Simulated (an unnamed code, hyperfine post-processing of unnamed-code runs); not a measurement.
# A contact shift by hand: 31P in Li3MnP2O8

A spin-polarised calculation (DFT, PBEsol+U, plane-wave PAW, default files (PAW set soft_2), collinear spin, scalar-relativistic; the unnamed code) with all Mn moments parallel (S = 2 each) puts a spin density ρ↑ − ρ↓ of 0.3081 e/Å³, counted along the moments, at one P nucleus (3 Mn through links of 123 to 131° (3)). Take g = 2, spin-only moments and Θ = 0 K (a pure Curie law); γ/2π of 31P is 17.2515 MHz/T.

**Task.** Find the contact field, the hyperfine constant and the contact shift at 320 K and 270 K, supposing that the crystal is a paramagnet with these local moments at both.

1. A spin density ρ_s carries a moment density μB ρ_s, and the contact field is B_c = (2μ₀/3) μB ρ_s. For 1 e/Å³ that is 7.769 T, so B_c = 2.394 T.

2. With H = A S·I summed over the ions, A = γB_c/(2πS) = 17.2515 × 2.394 / 2 = 20.6 MHz.

3. In a field B0 the paramagnet reaches only a fraction of saturation, M/M_sat = g μB (S + 1) B0 / [3 k_B (T − Θ)]. At 320 K this is 4.1982e-03 per tesla, or 1.97 % at 4.7 T.

4. The shift is that fraction of B_c over B0, so B0 drops out: δ = 2.394 × 4.1982e-03 × 10⁶ = 10100 ppm at 320 K.

5. At 270 K it scales by (320 − Θ)/(270 − Θ) = 1.185, to 11900 ppm.

6. The sign says that the spin at the nucleus is parallel to the Mn moments, as where half-filled orbitals delocalise onto the site. Over this level and the 1 other of the session's ladder with the same moment and an open gap (any hybrids aside), the field runs from 2.39 to 2.52 T. Orbital and pseudocontact parts are not included.

Wall times in the study that this comes from, which may hold more runs than are used here (unnamed code, Li3MnP2O8, 28 atoms), all on 4 threads of Arm Neoverse V1, shared host:

| run | level | k-mesh | cutoff | runs | wall time |
| --- | --- | --- | --- | --- | --- |
| relaxation of atoms and fields at the nuclei | PBEsol+U, spin-polarised | 4×3×2 | 420 eV | 1 | 75 s |
| SCF and fields at the nuclei | PBEsol+U, spin-polarised | 5×4×2 | 420 eV | 2 | 52 to 58 s each |
| SCF and fields at the nuclei | r2SCAN+U, spin-polarised | 5×4×2 | 500 eV | 1 | 84 s |
| SCF and fields at the nuclei | PBEsol, spin-polarised | 5×4×2 | 420 eV | 1 | 40 s |
| SCF and fields at the nuclei (altered settings) | PBEsol+U, spin-polarised | 5×4×2 | 420 eV | 1 | 48 s |

[Hosts, paths, dates, database ids (printed as entryN), source tags and the programs' standing remarks are cut or masked in the printed files.]
